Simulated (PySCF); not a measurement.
Gas-phase reaction: 2 AlS + 3 H2 ⇌ 2 H2S + 2 AlH

Method: PySCF energies plus ideal-gas RRHO corrections (1 bar). Table values come from the NASA 1993 polynomials. After a fit of one offset per element over all species, the range-separated, M06-2X, PBE0/def2-QZVP and CCSD(T)/def2-TZVPP enthalpies, where run, lie to one side of the table for AlS (-48 kJ/mol), AlH (-36 kJ/mol): a fault of the table's entry, another state or a shared error of the levels is possible; this was not checked at source. † marks an energy on the PBE0/def2-TZVP geometry and frequencies; other levels use their own. CCSD(T) freezes the core. 6-31G* has spherical d functions here. Open shells (unrestricted): AlS (multiplicity 2); the rest are closed-shell singlets. B3LYP is the form with VWN-RPA correlation. For this reaction the table lies outside the span of B3LYP, CCSD(T), M06-2X, MP2, PBE0, r2SCAN, ωB97M-V, ωB97X-V in their largest bases here; which side is off was not settled. CCSD(T) isn't extrapolated to the basis-set limit; its ΔH°(298 K) is 19.5 kJ in def2-SVP and 30.7 kJ in def2-TZVPP. The harmonic model lacks anharmonicity and excited electronic states, which grow with temperature; levels with a mode under 35 cm⁻¹ are left out. The table's entry may be an old estimate for AlS, AlH (not checked at source).

ΔH° and ΔS° at 298 K: table 1 kJ, -66 J/K; B3LYP/6-31G* 75 kJ, -65 J/K; B3LYP/def2-TZVP† 51 kJ, -65 J/K; BLYP/def2-TZVP† 76 kJ, -65 J/K; CCSD(T)/def2-SVP† 19 kJ, -65 J/K.

With the heat capacities included, give log10 K at 500, 800, 1000, 1400, 2500 K for each.


| T (K) | table | B3LYP/6-31G* | B3LYP/def2-TZVP† | BLYP/def2-TZVP† | CCSD(T)/def2-SVP† |
|---|---|---|---|---|---|
| 500 | -3.7 | -11.4 | -8.9 | -11.5 | -5.6 |
| 800 | -4.0 | -8.8 | -7.2 | -8.8 | -5.1 |
| 1000 | -4.1 | -7.9 | -6.7 | -8.0 | -5.0 |
| 1400 | -4.3 | -7.0 | -6.1 | -7.0 | -4.9 |
| 2500 | -4.6 | -5.9 | -5.4 | -5.9 | -4.7 |
Ten kJ in ΔG° is worth 1.04 decades in K at 500 K and 0.21 at 2500 K. Holding ΔH° and ΔS° at their 298 K values would give -3.5 (table), -5.0 (B3LYP/6-31G*), -4.5 (B3LYP/def2-TZVP†) at 2500 K.
